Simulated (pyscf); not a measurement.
Thermochemistry of product channels of HBr + •HC=CH₂ on the doublet surface, in kJ/mol, from CCSD(T)/def2-TZVPP + ΔMP2(QZVPP) energies (ideal gas, 1 atm, RRHO with modes under 100 cm⁻¹ raised to 100, one conformer, R ln 2 for rigid chiral ones). Structures and frequencies: ωB97X-D3(BJ)/def2-SVP in PySCF. Correlated levels are frozen-core, on RHF or UHF. ΔMP2 is the change of the MP2 total energy from the triple- to the quadruple-zeta basis.

```tsv
products	ΔE	ΔH(298 K)	ΔG(298 K)	ΔG(1200 K)
Br• + :HC–CH₃ [triplet]	+206.5	+217.0	+220.7	[?]
•H₂C–CH₂–Br	-143.5	-125.5	-84.2	+41.0
H₃C–CH•–Br	-149.2	-131.1	-91.6	+28.9
:HC–Br [singlet] + CH₃•	[?]	+254.9	+252.1	+242.5
```

### Question
Fill in the missing entries.

### Answer

- Br• + :HC–CH₃ [triplet], ΔG(1200 K): +231.3
- :HC–Br [singlet] + CH₃•, ΔE: +259.1

The channel to •H₂C–CH₂–Br turns unfavourable between 298 and 1200 K (ΔG from -84.2 kJ/mol to +41.0 kJ/mol). The channel to H₃C–CH•–Br turns unfavourable between 298 and 1200 K (ΔG from -91.6 kJ/mol to +28.9 kJ/mol).

These are energies of the channels, which say nothing of barriers. :HC–CH₃ [triplet] lies 305.9 kJ/mol over its isomer H₂C=CH₂, and others may lie lower still (electronic energy, ωB97M-D3(BJ)). A restricted singlet here is unstable towards spin polarisation, as is usual where a triplet lies low; its energy is less safe. The CCSD(T) − MP2 part came from the unnamed code, without density fitting, on the same reference. A UHF reference is spin-contaminated (<S²> up to 0.96), which harms MP2 most. The frozen core leaves the outer d or s,p core shells of the metals and heavy elements correlated in the MP2 and CC values, and def2-TZVPP describes them poorly, which can shift differences by a few kcal/mol. Left out: orbital degeneracy and the spin-orbit lowering of Br, which is large for Br, Se, Te and I. Elements up to Kr have no core potential and no relativistic terms here.
